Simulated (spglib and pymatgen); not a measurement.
Li$_{4}$TiS$_{4}$: a form to analyse

```
CELL_PARAMETERS angstrom
     -2.93059     2.93059     5.34500
      2.93059    -2.93059     5.34500
      2.93059     2.93059    -5.34500
ATOMIC_POSITIONS crystal
  Li 0.50000 0.00000 0.50000
  Li 0.00000 0.50000 0.50000
  Li 0.71681 0.71681 0.00000
  Li 0.28319 0.28319 0.00000
  Ti 0.00000 0.00000 0.00000
  S  0.34295 0.34295 0.44322
  S  0.65705 0.10027 0.00000
  S  0.89973 0.89973 0.55678
  S  0.10027 0.65705 0.00000
```

Problem. Reduce this cell to its standard setting and name the space group.

Solution. Tetragonal, point group -42m, Pearson symbol tI18; the primitive cell holds 9 atoms. Sites, in one of the equivalent choices of origin:

Space group I-42m (No. 121); a = b = 5.8612 Å, c = 10.6900 Å, α = β = γ = 90.00°

```csv
atom,site,symmetry,x,y,z
Li,4c,222.,0.0000,0.5000,0.0000
Li,4e,2.mm,0.0000,0.0000,0.2832
Ti,2a,-42m,0.0000,0.0000,0.0000
S,8i,..m,0.2216,0.2216,0.1213
```

Structure: Materials Project mp-861182, relaxed with DFT. Analysis: spglib and pymatgen, 0.01 Å.
